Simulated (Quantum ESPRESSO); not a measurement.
Cs$_{2}$AlInCl$_{6}$, space group Fm-3m (No. 225):

```
CELL_PARAMETERS angstrom
      0.00000     5.43900     5.43900
      5.43900     0.00000     5.43900
      5.43900     5.43900     0.00000
ATOMIC_POSITIONS crystal
  Cs 0.75000 0.75000 0.75000
  Cs 0.25000 0.25000 0.25000
  Al 0.00000 0.00000 0.00000
  In 0.50000 0.50000 0.50000
  Cl 0.78297 0.21703 0.21703
  Cl 0.21703 0.78297 0.78297
  Cl 0.21703 0.78297 0.21703
  Cl 0.78297 0.21703 0.78297
  Cl 0.21703 0.21703 0.78297
  Cl 0.78297 0.78297 0.21703
```
Geometry: a computed entry of the Materials Project; it was not checked against measured cells. It is Cs2AlInCl6 in Fm-3m; whether this form has been observed was not checked. Stability against distortions was not tested.

```
site  Wyckoff letter  site symmetry
----  --------------  -------------
Cs                 c           -43m
Al                 a           m-3m
In                 b           m-3m
Cl                 e            4mm
```

Cores are frozen. Against all-electron runs on small test molecules, this scheme's |Vzz| missed by −3 to −9 % on Cl.

Problem. Where does symmetry force the field gradient to vanish or to be axial, and what does a PBE PAW density (pw.x of a modified build of Quantum ESPRESSO, JTH datasets) with the all-electron reconstruction of Petrilli and co-workers give?

Solution. 
```csv
site,by symmetry,Vzz (a.u.),η_Q
Cs,vanishes (cubic site),0,–
Al,vanishes (cubic site),0,–
In,vanishes (cubic site),0,–
Cl,"axial, η = 0 (an axis of order 3 or more)",1.260,0.00
```
